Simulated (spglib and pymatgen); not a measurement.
## NbCo3 in Pm-3m

Space group Pm-3m (No. 221); a = b = c = 3.6145 Å, α = β = γ = 90.00°

```tsv
atom	site	symmetry	x	y	z
Nb	1a	m-3m	0.0000	0.0000	0.0000
Co	3c	4/mm.m	0.0000	0.5000	0.5000
```

In a 2×2×2 supercell of the conventional cell, repeated periodically, the Co atom at (0.0000, 0.5000, 0.5000) of the first cell is removed; no atom relaxes.

Give the symmetry of the changed crystal and its independent sites.

Tetragonal, point group 4/mmm (order 16, from 48), Pearson symbol tP31. Geometry alone; nothing is said of energy. Sites in one of the equivalent settings:

Space group P4/mmm (No. 123); a = b = c = 7.2290 Å, α = β = γ = 90.00°

| atom | site | symmetry | x | y | z |
|---|---|---|---|---|---|
| Nb | 4j | m.2m | 0.2500 | 0.2500 | 0.0000 |
| Nb | 4k | m.2m | 0.2500 | 0.2500 | 0.5000 |
| Co | 8s | .m. | 0.0000 | 0.2500 | 0.2500 |
| Co | 8t | .m. | 0.2500 | 0.5000 | 0.2500 |
| Co | 2f | mmm. | 0.0000 | 0.5000 | 0.0000 |
| Co | 1c | 4/mmm | 0.5000 | 0.5000 | 0.0000 |
| Co | 1b | 4/mmm | 0.0000 | 0.0000 | 0.5000 |
| Co | 2e | mmm. | 0.0000 | 0.5000 | 0.5000 |
| Co | 1d | 4/mmm | 0.5000 | 0.5000 | 0.5000 |

Structure: Materials Project mp-1018021, relaxed with DFT. Analysis: spglib and pymatgen, 0.01 Å.
